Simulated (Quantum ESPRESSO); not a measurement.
```
CELL_PARAMETERS angstrom
      0.00000     4.18525     4.18525
      4.18525     0.00000     4.18525
      4.18525     4.18525     0.00000
ATOMIC_POSITIONS crystal
  Li 0.00000 0.00000 0.00000
  Tl 0.25000 0.25000 0.25000
  Tl 0.75000 0.75000 0.75000
  Ga 0.50000 0.50000 0.50000
  F  0.26714 0.73286 0.73286
  F  0.73286 0.26714 0.26714
  F  0.73286 0.26714 0.73286
  F  0.26714 0.73286 0.26714
  F  0.73286 0.73286 0.26714
  F  0.26714 0.26714 0.73286
```
The cell comes from the Materials Project (a computed structure). It is LiTl2GaF6 in Fm-3m; whether this form has been observed was not checked. Stability against distortions was not tested.

A lattice sum over point charges, one formal value an element (Li +1, Tl +1, Ga +3, F -1), with no Sternheimer factor, costs far less than a self-consistent run. Taken along the main axis of each site's self-consistent tensor, it gives:

```
site                         V along that axis, point charges (a.u.)
---------------------------  ---------------------------------------
F (atoms 5, 6, 7, 8, 9, 10)                                    0.103
```

Task: How do the values of the PAW reconstruction of the field gradient on a scalar-relativistic PBE ground state (a modified build of Quantum ESPRESSO, JTH datasets) compare?

Result: 
```
site  Vzz, PAW (a.u.)  PAW over point charges
----  ---------------  ----------------------
F               1.004                     9.7
```
  Cores are frozen. Against all-electron runs on small test molecules, this scheme's |Vzz| missed by −6 to +4 % (−29 % in KF) on F.
